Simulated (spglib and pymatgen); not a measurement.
## ErCoC structure problem

```yaml
crystal:
  lattice:
    - [3.60856, 0.00000, 0.00000]
    - [0.00000, 3.60856, 0.00000]
    - [0.00000, 0.00000, 6.75344]
  atoms:
    - { symbol: Er, position: [0.00000, 0.00000, 0.75000] }
    - { symbol: Er, position: [0.00000, 0.00000, 0.25000] }
    - { symbol: Co, position: [0.50000, 0.50000, 0.00000] }
    - { symbol: Co, position: [0.50000, 0.50000, 0.50000] }
    - { symbol: C, position: [0.50000, 0.00000, 0.50000] }
    - { symbol: C, position: [0.00000, 0.50000, 0.00000] }
```

Task: Compute the reciprocal basis b1, b2, b3 (a_i·b_j = 2π δ_ij).

Result: rows in 1/Å:
```
1.7412  0.0000  0.0000
0.0000  1.7412  0.0000
0.0000  0.0000  0.9304
```

Zone volume 2.821 Å⁻³.

Task: Reduce the Γ-centred 6×6×4 Monkhorst–Pack mesh by symmetry and time reversal: how many points are left?

Result: 30 of 144.

Structure: Materials Project mp-8475, relaxed with DFT. Worked out with spglib and pymatgen to 0.01 Å.
